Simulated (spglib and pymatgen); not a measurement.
# Nb₃B₂ in P4/mbm

Space group P4/mbm (No. 127); a = 6.2328 Å, b = 6.2328 Å, c = 3.3115 Å, α = 90.00°, β = 90.00°, γ = 90.00°

```json
[
 {"atom": "Nb", "site": "2a", "symmetry": "4/m..", "x": "0.0000", "y": "0.0000", "z": "0.0000"},
 {"atom": "Nb", "site": "4h", "symmetry": "m.2m", "x": "0.3217", "y": "0.1783", "z": "0.5000"},
 {"atom": "B", "site": "4g", "symmetry": "m.2m", "x": "0.1051", "y": "0.3949", "z": "0.0000"}
]
```

The cell is strained by -2 % along [110]; perpendicular directions and fractional coordinates are kept.

Question: What space group results, and how do the sites split?

Answer: Orthorhombic, point group mmm (order 8, from 16), Pearson symbol oS20. Geometry alone; nothing is said of energy. Sites in one of the equivalent settings:

Space group Cmmm (No. 65); a = 8.638 Å, b = 8.814 Å, c = 3.311 Å, α = 90.00°, β = 90.00°, γ = 90.00°

```json
[
 {"atom": "Nb", "site": "4e", "symmetry": "..2/m", "x": "0.2500", "y": "0.2500", "z": "0.0000"},
 {"atom": "Nb", "site": "4h", "symmetry": "2mm", "x": "0.1783", "y": "0.5000", "z": "0.5000"},
 {"atom": "Nb", "site": "4j", "symmetry": "m2m", "x": "0.5000", "y": "0.3217", "z": "0.5000"},
 {"atom": "B", "site": "4g", "symmetry": "2mm", "x": "0.1051", "y": "0.0000", "z": "0.0000"},
 {"atom": "B", "site": "4i", "symmetry": "m2m", "x": "0.0000", "y": "0.3949", "z": "0.0000"}
]
```

Structure: Materials Project mp-20689, relaxed with DFT. Analysis: spglib and pymatgen, 0.01 Å.
